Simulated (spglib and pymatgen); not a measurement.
Space group R-3m, hexagonal axes (No. 166); a = b = 8.6795 Å, c = 12.5567 Å, α = β = 90.00°, γ = 120.00°

| atom | site | symmetry | x | y | z |
|---|---|---|---|---|---|
| Ce | 6c | 3m | 0.0000 | 0.0000 | 0.3430 |
| Fe | 6c | 3m | 0.0000 | 0.0000 | 0.0949 |
| Fe | 9d | .2/m | 0.5000 | 0.5000 | 0.5000 |
| Fe | 18f | .2 | 0.0000 | 0.2814 | 0.0000 |
| Fe | 18h | .m | 0.1616 | 0.3232 | 0.1806 |
| N | 9e | .2/m | 0.0000 | 0.5000 | 0.0000 |

**Question.** How many optical modes are there at Γ, of which symmetry, and which show in IR and Raman spectra?

**Answer.** Point group -3m, 22 atoms in the primitive cell, 66 modes. Γ = 5A1g + 3A2g + 8Eg + 4A1u + 10A2u + 14Eu. Acoustic: A2u + Eu. IR active: 9A2u + 13Eu. Raman active: 5A1g + 8Eg. Silent: 3A2g + 4A1u. (Labels as in phonopy's character tables, standard setting.)

Structure: Materials Project mp-5662, relaxed with DFT. Analysis: spglib and pymatgen, 0.01 Å.
